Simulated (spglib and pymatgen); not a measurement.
# LiInF4 in Pbcn

Space group Pbcn (No. 60); a = 4.7635 Å, b = 11.6454 Å, c = 4.9750 Å, α = β = γ = 90.00°

```json
[
 {"atom": "Li", "site": "4c", "symmetry": ".2.", "x": "0.0000", "y": "0.0548", "z": "0.2500"},
 {"atom": "In", "site": "4c", "symmetry": ".2.", "x": "0.0000", "y": "0.3327", "z": "0.2500"},
 {"atom": "F", "site": "8d", "symmetry": "1", "x": "0.2651", "y": "0.4444", "z": "0.4336"},
 {"atom": "F", "site": "8d", "symmetry": "1", "x": "0.2274", "y": "0.1909", "z": "0.4153"}
]
```

**Question.** Generate every atomic position in the conventional cell.

**Answer.** 24 atoms, in fractional coordinates:

| atom | x | y | z |
|---|---|---|---|
| Li | 0.0000 | 0.0548 | 0.2500 |
| Li | 0.0000 | 0.9452 | 0.7500 |
| Li | 0.5000 | 0.4452 | 0.7500 |
| Li | 0.5000 | 0.5548 | 0.2500 |
| In | 0.0000 | 0.3327 | 0.2500 |
| In | 0.0000 | 0.6673 | 0.7500 |
| In | 0.5000 | 0.1673 | 0.7500 |
| In | 0.5000 | 0.8327 | 0.2500 |
| F | 0.2349 | 0.0556 | 0.9336 |
| F | 0.2349 | 0.9444 | 0.4336 |
| F | 0.2651 | 0.4444 | 0.4336 |
| F | 0.2651 | 0.5556 | 0.9336 |
| F | 0.7349 | 0.4444 | 0.0664 |
| F | 0.7349 | 0.5556 | 0.5664 |
| F | 0.7651 | 0.0556 | 0.5664 |
| F | 0.7651 | 0.9444 | 0.0664 |
| F | 0.2274 | 0.1909 | 0.4153 |
| F | 0.2274 | 0.8091 | 0.9153 |
| F | 0.2726 | 0.3091 | 0.9153 |
| F | 0.2726 | 0.6909 | 0.4153 |
| F | 0.7274 | 0.3091 | 0.5847 |
| F | 0.7274 | 0.6909 | 0.0847 |
| F | 0.7726 | 0.1909 | 0.0847 |
| F | 0.7726 | 0.8091 | 0.5847 |

The structure is the DFT-relaxed one (GGA, GGA+U or r2SCAN) of Materials Project entry mp-8892. (spglib and pymatgen; tolerance 0.01 Å.)
